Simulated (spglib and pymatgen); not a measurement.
# Rb₂Pd(IBr₂)₂ structure problem

A powder of Rb$_{2}$Pd(IBr$_{2}$)$_{2}$ is tetragonal.

Simulated powder pattern, Cu Kα, λ = 1.54184 Å (kinematic, ideal powder, no thermal factors, no anomalous dispersion; the 18 strongest lines at most, above 1 %, up to 2θ = 90°):

| 2θ (°) | I/Imax (%) |
|---|---|
| 14.68 | 41 |
| 20.83 | 26 |
| 24.65 | 22 |
| 28.81 | 73 |
| 29.62 | 100 |
| 31.55 | 57 |
| 33.03 | 18 |
| 38.11 | 27 |
| 42.38 | 29 |
| 47.67 | 15 |
| 48.99 | 51 |
| 52.06 | 12 |
| 52.92 | 11 |
| 53.78 | 19 |
| 62.60 | 22 |
| 63.81 | 11 |
| 87.17 | 12 |
| 89.84 | 11 |

Problem. Assign Miller indices and find the cell.

Solution. Centring I, a = b = 8.5310 Å, c = 9.0191 Å, α = β = γ = 90.00°. Lines: 14.68° (110), 20.83° (200), 24.65° (112), 28.81° (202), 29.62° (220), 31.55° (103), 33.03° (301), 38.11° (213), 42.38° (400), 47.67° (420), 48.99° (323), 52.06° (422), 52.92° (314), 53.78° (413), 62.60° (503)+(433), 63.81° (116), 87.17° (516), 89.84° (723). The structure behind the pattern has space group I4/mmm (No. 139); the lines alone need not fix it.

Coordinates from mp-567948 of the Materials Project (computed, not measured). Analysis: spglib and pymatgen, 0.01 Å.
